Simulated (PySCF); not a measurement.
C2H4ClFSi2, SMILES C(#C[SiH3])[Si@H](Cl)F.

Geometry: PBE-D3(BJ)/def2-SVP. The structure was generated by enumeration; whether it is a known compound was not checked.

Two levels are set side by side: TDDFT-PBE/def2-SVPD (PySCF) and TDDFT-M06-2X/def2-SVPD (PySCF). Vertical, same geometry. The lowest singlet is HOMO→LUMO 67 %, HOMO−1→LUMO 16 % with PBE and HOMO→LUMO 41 %, HOMO−1→LUMO+1 31 %, HOMO−1→LUMO 8 %, HOMO→LUMO+1 7 % with the other functional; states are paired by order. Differences are taken from unrounded values.

| quantity | TDDFT-M06-2X | TDDFT-PBE | TDDFT-PBE minus TDDFT-M06-2X |
|---|---|---|---|
| lowest singlet excitation (eV) | 4.82 | 5.16 | 0.34 |
| lowest triplet excitation (TDA) (eV) | 4.50 | 4.30 | -0.20 |
| first bright state (f over 0.05) (eV) | 7.44 | 6.19 | -1.25 |
| its oscillator strength | 0.14 | 0.08 | -0.06 |

Rough cost on one machine, each run with all the roots and properties that it gave: TDDFT-M06-2X against TDDFT-PBE about 20 times.
